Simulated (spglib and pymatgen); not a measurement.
Space group R-3, hexagonal axes (No. 148); a = b = 5.4839 Å, c = 13.9699 Å, α = β = 90.00°, γ = 120.00°

```json
[
 {"atom": "Fe", "site": "3b", "symmetry": "-3.", "x": "0.0000", "y": "0.0000", "z": "0.5000"},
 {"atom": "Sn", "site": "3a", "symmetry": "-3.", "x": "0.0000", "y": "0.0000", "z": "0.0000"},
 {"atom": "F", "site": "18f", "symmetry": "1", "x": "0.0543", "y": "0.3216", "z": "0.0828"}
]
```

Q: Treat the ions as point charges Fe +2, Sn +4, F -1: what are the Madelung potentials and the lattice sum per formula unit?

A: Ewald energy -133.02 eV per FeSnF6 (-12835 kJ/mol). Potentials: Fe (3b) -21.84 V, Sn (3a) -36.06 V, F (18f) 13.02 V (zero of potential: the cell average). This is the point-charge term alone, without repulsion, polarisation or covalency.

Coordinates from mp-19883 of the Materials Project (computed, not measured). By spglib and pymatgen, symprec 0.01 Å.
